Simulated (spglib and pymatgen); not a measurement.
The cell below is in an arbitrary setting: basis, origin, orientation and order of atoms are not standard.

```
CELL_PARAMETERS angstrom
     -2.29791     6.35493     5.69240
      5.33319    -2.91170    -1.45380
     -3.35399     2.79207    -4.47097
ATOMIC_POSITIONS crystal
  Cs 0.65096 0.52287 0.84620
  Cs 0.15096 0.52287 0.84620
  F  0.62184 0.52287 0.34620
  F  0.62184 0.96463 0.34620
  F  0.18008 0.08111 0.34620
  F  0.18008 0.08111 0.90444
  F  0.18008 0.52287 0.34620
  F  0.62184 0.96463 0.78796
  Ga 0.40096 0.52287 0.34620
  Na 0.90096 0.52287 0.34620
```

Reduce this cell to its standard setting and name the space group.

Cubic, point group m-3m, Pearson symbol cF40; the primitive cell holds 10 atoms. Sites, in one of the equivalent choices of origin:

Space group Fm-3m (No. 225); a = b = c = 8.8357 Å, α = β = γ = 90.00°

| atom | site | symmetry | x | y | z |
|---|---|---|---|---|---|
| Cs | 8c | -43m | 0.2500 | 0.2500 | 0.2500 |
| Na | 4b | m-3m | 0.5000 | 0.5000 | 0.5000 |
| Ga | 4a | m-3m | 0.0000 | 0.0000 | 0.0000 |
| F | 24e | 4m.m | 0.0000 | 0.0000 | 0.2209 |

Coordinates from mp-1112570 of the Materials Project (computed, not measured). (spglib and pymatgen; tolerance 0.01 Å.)
